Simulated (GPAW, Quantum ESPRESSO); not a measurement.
A GPAW input for a self-consistent single point of MnTlCl₃ (P1, 5 atoms in the cell) (DFT PBEsol, plane waves, GPAW PAW datasets PBEsol (made by gpaw-setup)):

```python
from ase import Atoms
from ase.units import GPa
from gpaw import GPAW

atoms = Atoms(['Mn', 'Tl', 'Cl', 'Cl', 'Cl'],
              cell=[[5.069270, 0.000000, 0.000000],
                    [0.000000, 5.069270, 0.000000],
                    [0.000000, 0.000000, 5.069270]],
              positions=[[2.535451, 2.574905, 2.570409],
                         [-0.029792, -0.042252, -0.003042],
                         [0.042166, 2.597443, 2.565056],
                         [2.640552, -0.075715, 2.533844],
                         [2.415527, 2.549518, -0.062362]],
              pbc=True)

atoms.set_initial_magnetic_moments([4.0, 0.0, 0.0, 0.0, 0.0])

calc = GPAW(spinpol=True,
            mode={'name': 'pw', 'ecut': 850},
            xc='PBEsol',
            kpts=(3, 3, 3),
            occupations={'name': 'fermi-dirac', 'width': 0.02},
            nbands=-6,
            convergence={'density': 1e-05, 'bands': -4},
            symmetry={'symmorphic': False, 'tolerance': 0.0005},
            maxiter=150)

atoms.calc = calc

energy = atoms.get_potential_energy()
print('Energy (eV):', round(energy, 6))
forces = atoms.get_forces()
print('Forces (eV/Ang):')
print(forces.round(5))
stress = atoms.get_stress()
print('Stress (GPa, Voigt):', (stress / GPa).round(4))
```

### Question
Give the Quantum ESPRESSO input for the same structure, mesh, smearing and functional.

### Answer
This is the input that was run; spellings and numerical settings could be chosen otherwise.

```fortran
&control
   calculation = 'scf'
   prefix = 'scf'
   outdir = './work'
   pseudo_dir = './'
   verbosity = 'high'
   tprnfor = .true.
   tstress = .true.
/
&system
   ibrav = 0
   nat = 5
   ntyp = 3
   ecutwfc = 65
   ecutrho = 520
   occupations = 'smearing'
   smearing = 'fd'
   degauss = 0.00147
   nspin = 2
   starting_magnetization(1) = 0.267
   input_dft = 'pbesol'
/
&electrons
   conv_thr = 1.0d-9
   mixing_beta = 0.4
/
ATOMIC_SPECIES
Mn    54.9380  mn_pbe_v1.5.uspp.F.UPF
Tl   204.3800  Tl_pbe_v1.2.uspp.F.UPF
Cl    35.4500  Cl.pbe-n-rrkjus_psl.1.0.0.UPF
ATOMIC_POSITIONS crystal
Mn    0.50016100    0.50794400    0.50705700
Tl   -0.00587700   -0.00833500   -0.00060000
Cl    0.00831800    0.51239000    0.50600100
Cl    0.52089400   -0.01493600    0.49984400
Cl    0.47650400    0.50293600   -0.01230200
K_POINTS automatic
3 3 3  0 0 0
CELL_PARAMETERS angstrom
   5.06927000     0.00000000     0.00000000
   0.00000000     5.06927000     0.00000000
   0.00000000     0.00000000     5.06927000
```

Basis, cutoffs, solver keys and any potentials are the target program's own. This input uses DFT, PBEsol, plane waves, SSSP 1.1.2 precision (PBE) pseudopotentials.

The starting cell comes from a database of computed structures (which also holds hypothetical and non-ambient phases and stackings), without a prior relaxation at this level. Its atoms were displaced at random from the sites of space group no. 221.
